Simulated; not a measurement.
Consider the energy of one form of EuO over another. The value is E(A) − E(B), in meV per atom.

A: EuO (CsCl type, Pm-3m), 2 atoms in the cell; this is a structure built by hand that this text hasn't matched to a measured one; metallic (partly filled levels) with PBE; spin state with PBE: net moment 7.0 μB a cell, k-point mesh 12×12×12 on the run's own vectors.
```
EuO
1.0
    3.09104     0.00000     0.00000
    0.00000     3.09104     0.00000
    0.00000     0.00000     3.09104
Eu O
1 1
Direct
  0.00000   0.00000   0.00000
  0.50000   0.50000   0.50000
```

B: EuO (rock salt, Fm-3m), 2 atoms in the cell; metallic (partly filled levels) with PBE; spin state with PBE: net moment 6.9 μB a cell, k-point mesh 12×12×12 on the run's own vectors.
```
CELL_PARAMETERS angstrom
      0.00000     2.53079     2.53079
      2.53079     0.00000     2.53079
      2.53079     2.53079     0.00000
ATOMIC_POSITIONS crystal
  Eu 0.00000 0.00000 0.00000
  O  0.50000 0.50000 0.50000
```

Plane-wave PAW calculations with the program, its default PAW set, cutoff 420 eV. The structures are at rest with PBE. Neutral cells; Fermi-Dirac smearing of at most 0.05 eV in the solids, energies taken to zero width. A dispersion term (D3(BJ), or D4 for r2SCAN) was computed beside these levels and is taken off wherever the name lacks it. Static lattices, no vibrational contributions. The runs are scalar-relativistic, without spin-orbit coupling. Runs with 4f elements can settle in higher electronic states, so these values are less sure. Spin states are those reached from the starting moments, not proven ground states. Where moments are parallel, another order may lie lower. No phonons were computed, so the higher form may be unstable once its symmetry is let go.

Question: Predict the value from PBE.

Answer: 489 meV/atom for A less B, so EuO (rock salt, Fm-3m) (B) lies lower.
